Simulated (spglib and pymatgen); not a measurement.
## Y₆WO₁₂: one structure

```
Y6WO12
1.0
    4.88489     2.82029     3.10714
   -4.88489     2.82029     3.10714
    0.00000    -5.64059     3.10714
Y W O
6 1 12
Direct
  0.14349   0.61012   0.31445
  0.85651   0.38988   0.68555
  0.31445   0.14349   0.61012
  0.68555   0.85651   0.38988
  0.61012   0.31445   0.14349
  0.38988   0.68555   0.85651
  0.00000   0.00000   0.00000
  0.43123   0.59157   0.17675
  0.56877   0.40843   0.82325
  0.17675   0.43123   0.59157
  0.82325   0.56877   0.40843
  0.59157   0.17675   0.43123
  0.40843   0.82325   0.56877
  0.03343   0.70491   0.92396
  0.96657   0.29509   0.07604
  0.92396   0.03343   0.70491
  0.07604   0.96657   0.29509
  0.70491   0.92396   0.03343
  0.29509   0.07604   0.96657
```

Task: Compute the reciprocal basis b1, b2, b3 (a_i·b_j = 2π δ_ij).

Result: rows in 1/Å:
```
 0.6431   0.3713   0.6741
-0.6431   0.3713   0.6741
 0.0000  -0.7426   0.6741
```

Zone volume 0.9658 Å⁻³.

Task: How many irreducible k-points remain of a Γ-centred 6×6×6 mesh, with time reversal?

Result: 40 of 216.

Structure: Materials Project mp-19005, relaxed with DFT. (spglib and pymatgen; tolerance 0.01 Å.)
